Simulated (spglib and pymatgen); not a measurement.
**Li2Ca structure problem**

Space group Fd-3m, origin choice 1 (No. 227); a = 8.7902 Å, b = 8.7902 Å, c = 8.7902 Å, α = 90.00°, β = 90.00°, γ = 90.00°

| atom | site | symmetry | x | y | z |
|---|---|---|---|---|---|
| Li | 16c | .-3m | 0.1250 | 0.1250 | 0.1250 |
| Ca | 8b | -43m | 0.5000 | 0.5000 | 0.5000 |

**Question.** List the strongest reflections for neutron radiation (λ = 1.5401 Å).

**Answer.** Simulated powder pattern, neutron, λ = 1.5401 Å (kinematic, ideal powder, no thermal factors, coherent scattering alone; the 30 strongest lines at most, above 1 %, up to 2θ = 90°):

```csv
2θ (°),I/Imax (%),hkl
17.45,100,(111)
28.69,46,(220)
33.78,6.3,(311)
35.33,14,(222)
41.03,39,(400)
44.90,51,(331)
50.83,33,(422)
54.16,3.7,(511)+(333)
62.43,59,(531)
67.29,22,(620)
70.12,1.9,(533)
71.06,13,(622)
74.74,21,(444)
77.45,45,(711)+(551)
81.93,34,(642)
84.58,4.5,(731)+(553)
```

The structure is the DFT-relaxed one (GGA, GGA+U or r2SCAN) of Materials Project entry mp-11644. By spglib and pymatgen, symprec 0.01 Å.
